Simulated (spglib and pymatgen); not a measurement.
Space group P6₃/mcm (No. 193); a = 7.146 Å, b = 7.146 Å, c = 5.245 Å, α = 90.00°, β = 90.00°, γ = 120.00°

| atom | site | symmetry | x | y | z |
|---|---|---|---|---|---|
| V | 4d | 3.2 | 0.3333 | 0.6667 | 0.0000 |
| V | 6g | m2m | 0.2227 | 0.2227 | 0.7500 |
| As | 6g | m2m | 0.4022 | 0.4022 | 0.2500 |
| C | 2b | -3.m | 0.0000 | 0.0000 | 0.0000 |

In the conventional cell, repeated periodically, the V atom at (0.3333, 0.6667, 0.0000) of the first cell is removed; no atom relaxes.

Problem. What space group results, and how do the sites split?

Solution. Trigonal, point group 32 (order 6, from 24), Pearson symbol hP17. (No energy is implied.) Sites in one of the equivalent settings:

Space group P312 (No. 149); a = b = 7.1456 Å, c = 5.2447 Å, α = β = 90.00°, γ = 120.00°

```json
[
 {"atom": "V", "site": "1e", "symmetry": "3.2", "x": "0.6667", "y": "0.3333", "z": "0.0000"},
 {"atom": "V", "site": "1f", "symmetry": "3.2", "x": "0.6667", "y": "0.3333", "z": "0.5000"},
 {"atom": "V", "site": "1d", "symmetry": "3.2", "x": "0.3333", "y": "0.6667", "z": "0.5000"},
 {"atom": "V", "site": "6l", "symmetry": "1", "x": "0.2227", "y": "0.2227", "z": "0.7500"},
 {"atom": "As", "site": "6l", "symmetry": "1", "x": "0.4022", "y": "0.4022", "z": "0.2500"},
 {"atom": "C", "site": "1a", "symmetry": "3.2", "x": "0.0000", "y": "0.0000", "z": "0.0000"},
 {"atom": "C", "site": "1b", "symmetry": "3.2", "x": "0.0000", "y": "0.0000", "z": "0.5000"}
]
```

The structure is the DFT-relaxed one (GGA, GGA+U or r2SCAN) of Materials Project entry mp-1189345. Worked out with spglib and pymatgen to 0.01 Å.
